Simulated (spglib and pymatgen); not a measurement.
```cif
data_H8B2Li2
_chemical_formula_sum 'Li2 B2 H8'
_space_group_name_H-M_alt 'P63mc'
_space_group_IT_number 186
_space_group_name_Hall 'P 6c -2c'
_cell_length_a 4.20278
_cell_length_b 4.20278
_cell_length_c 7.42012
_cell_angle_alpha 90.000
_cell_angle_beta 90.000
_cell_angle_gamma 120.000
loop_
_atom_site_label
_atom_site_type_symbol
_atom_site_symmetry_multiplicity
_atom_site_Wyckoff_symbol
_atom_site_fract_x
_atom_site_fract_y
_atom_site_fract_z
_atom_site_occupancy
Li1 Li 2 b 0.33333 0.66667 0.11395 1
B1 B 2 b 0.66667 0.33333 0.03560 1
H1 H 2 b 0.33333 0.66667 0.37128 1
H2 H 6 c 0.35032 0.17516 0.09138 1
```

Question: Decompose the zone-centre vibrations into irreducible representations and say which are IR or Raman active.

Answer: Point group 6mm, 12 atoms in the primitive cell, 36 modes. Γ = 5A1 + A2 + 5B1 + B2 + 6E1 + 6E2. Acoustic: A1 + E1. IR active: 4A1 + 5E1. Raman active: 4A1 + 5E1 + 6E2. Silent: A2 + 5B1 + B2. (Labels as in phonopy's character tables, standard setting.)

The structure is the DFT-relaxed one (GGA, GGA+U or r2SCAN) of Materials Project entry mp-2659898. Analysis: spglib and pymatgen, 0.01 Å.
